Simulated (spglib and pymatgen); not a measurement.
## TiAl₂Cr₃C₂ structure problem

Data:

```
CELL_PARAMETERS angstrom
      2.89196     0.00000     0.00000
     -1.44598     2.50451     0.00000
      0.00000     0.00000    12.93832
ATOMIC_POSITIONS crystal
  Ti 0.00000 0.00000 0.58560
  Al 0.00000 0.00000 0.24560
  Al 0.66667 0.33333 0.76260
  Cr 0.66667 0.33333 0.40960
  Cr 0.66667 0.33333 0.08360
  Cr 0.00000 0.00000 0.92130
  C  0.33333 0.66667 0.48950
  C  0.33333 0.66667 0.00210
```

Question: Determine the space group and list the independent atoms.

Answer: Trigonal, point group 3m, Pearson symbol hP8; the primitive cell holds 8 atoms. Sites, in one of the equivalent choices of origin:

Space group P3m1 (No. 156); a = b = 2.8920 Å, c = 12.9383 Å, α = β = 90.00°, γ = 120.00°

| atom | site | symmetry | x | y | z |
|---|---|---|---|---|---|
| Ti | 1a | 3m. | 0.0000 | 0.0000 | 0.5856 |
| Al | 1a | 3m. | 0.0000 | 0.0000 | 0.2456 |
| Al | 1c | 3m. | 0.6667 | 0.3333 | 0.7626 |
| Cr | 1c | 3m. | 0.6667 | 0.3333 | 0.4096 |
| Cr | 1c | 3m. | 0.6667 | 0.3333 | 0.0836 |
| Cr | 1a | 3m. | 0.0000 | 0.0000 | 0.9213 |
| C | 1b | 3m. | 0.3333 | 0.6667 | 0.4895 |
| C | 1b | 3m. | 0.3333 | 0.6667 | 0.0021 |

The structure is the DFT-relaxed one (GGA, GGA+U or r2SCAN) of Materials Project entry mp-1217049. Analysis: spglib and pymatgen, 0.01 Å.
